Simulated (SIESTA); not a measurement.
SIESTA 5.4.2, DFT, PBE, numerical atomic orbitals DZP, PseudoDojo PBE standard norm-conserving (rewritten from UPF to PSML): InSe, atoms displaced (from the phase in space group 187, mp-1079260) (Se4In4), 8 atoms. Basis and mesh were picked for this test and aren't claimed converged.

- cell = 4.05, 4.05, 18.05 Å; 90, 90, 120°
- distance to the nearest atom = 2.55 to 2.64 Å
- task = scf
- k mesh = 6×6×1
- PAO.BasisSize = DZP
- PAO.EnergyShift = 0.01 Ry
- ElectronicTemperature = 300 K
- MaxSCFIterations = 200
- SCF.Mixer.Method = Pulay
- SCF.Mixer.Weight = 0.25
- SCF.Mixer.History = 6
- SCF.DM.Tolerance = 0.0001
- Diag.ParallelOverK = true
- SolutionMethod = diagon (default)
- Diag.Algorithm = Divide-and-Conquer (default)
- SCF.Mix = Hamiltonian (default)
- SCF.H.Tolerance = 0.001 eV (default)
- SCF.Mixer.Variant = stable (default)
- k-points (reference run) = 22
- basis orbitals (reference run) = 144
- electrons (reference run) = 116
- real-space mesh (reference run) = 54×54×270

```xyz
8
Lattice="4.0473 0.0000 0.0000 -2.0237 3.5051 0.0000 0.0000 0.0000 18.0521" Properties=species:S:1:pos:R:3 pbc="T T T"
Se     2.0058     1.1241    15.4565
Se     2.0559     1.1991     2.6317
Se     0.0039     2.3340    11.6730
Se    -0.0007     2.3407     6.3568
In     0.0051     0.0474    10.4130
In     0.0540     0.0261     7.6488
In    -0.0127     2.3962    16.6809
In    -0.0202     2.3311     1.4223
```

The reference run has MeshCutoff = 600 Ry; it is not itself proven converged. Single runs; times are not shown.

Measured:

| setting | mesh | energy against the reference | difference in forces (largest component) | difference in pressure |
|---|---|---|---|---|
| the reference | 54×54×270 | — | — | — |
| MeshCutoff = 300 Ry | 40×40×192 | −7.5 meV/atom | 2.5 meV/Å | 0.069 GPa |
| MeshCutoff = 200 Ry | 30×30×160 | −38 meV/atom | 35 meV/Å | 0.34 GPa |
| MeshCutoff = 150 Ry | 30×30×144 | −43 meV/atom | 33 meV/Å | 0.38 GPa |

Question: How far does the result lie from the reference with MeshCutoff = 400 Ry?

Answer: mesh: 48×48×240; energy against the reference: −1.5 meV/atom; difference in forces (largest component): 1.6 meV/Å; difference in pressure: 0.011 GPa. Total energies are compared here; the mesh comes in steps, so neighbouring cutoffs can share one.
